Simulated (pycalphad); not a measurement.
Source of the numbers: pycalphad with the COST 507 light-alloy database (1999); pressure 1 atm. The database dates from 1999; later assessments differ in places, in temperatures and in the compounds included. Phase fractions are per mole of atoms. Kinetics are ignored, which matters at the lower temperatures.

Problem. Give the equilibrium state of Ti-8.02Ta (at.%) at 337 °C.

Solution. HCP_A3, fraction 0.922, with 1.2 Ta at.%; BCC_A2, fraction 0.078, with 88.6 Ta at.%.

Problem. Give the equilibrium state of Ti-8.02Ta (at.%) at 1737 °C.

Solution. BCC_A2, fraction 0.761, with 8.8 Ta at.%; LIQUID, fraction 0.239, with 5.5 Ta at.%.

BCC_A2 is bcc; HCP_A3 is hcp.
